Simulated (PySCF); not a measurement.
Gas-phase reaction: Cl + CH₄ = CH₃Cl + H

Method: PySCF energies plus ideal-gas RRHO corrections (1 bar). Table values come from the NASA 1993 polynomials. † marks an energy on the PBE0/def2-TZVP geometry and frequencies; other levels use their own. MP2 and CCSD(T) freeze the core. 6-31G* has spherical d functions here. Open shells (unrestricted): Cl (multiplicity 2, electronic degeneracy 6), H (multiplicity 2); the rest are closed-shell singlets. Spin-orbit splitting is ignored; it lowers the true energy and changes the entropy of Cl. B3LYP is the form with VWN-RPA correlation. MP2 isn't extrapolated to the basis-set limit; its ΔH°(298 K) is 91.2 kJ in def2-SVP and 70.3 kJ in def2-TZVPP. CCSD(T) isn't extrapolated to the basis-set limit; its ΔH°(298 K) is 110.7 kJ in def2-SVP and 94.8 kJ in def2-TZVPP. The harmonic model lacks anharmonicity and excited electronic states, which grow with temperature; levels with a mode under 35 cm⁻¹ are left out.

| level | ΔH°(298 K), kJ | minus table | ΔG°(1000 K), kJ |
|---|---|---|---|
| table | 89.3 | - | 88.9 |
| B3LYP/6-31G* | 101.8 | 12.5 | 102.9 |
| B3LYP/def2-TZVP† | 100.5 | 11.2 | 102.2 |
| BLYP/def2-TZVP† | 96.6 | 7.3 | 98.3 |
| CCSD(T)/def2-TZVPP† | 94.8 | 5.5 | 96.6 |
| HF/6-31G* | 118.2 | 28.9 | 120.1 |
| MP2/def2-SVP† | 91.2 | 1.9 | 92.9 |
| MP2/def2-TZVPP† | 70.3 | -19.0 | 72.0 |
| PBE0/def2-QZVP† | 75.4 | -13.9 | 77.2 |
| PBE0/def2-SVP† | 82.4 | -6.9 | 84.1 |
| r2SCAN/def2-TZVP† | 81.1 | -8.2 | 82.8 |
| ωB97M-V/def2-TZVP† | 81.0 | -8.3 | 82.7 |
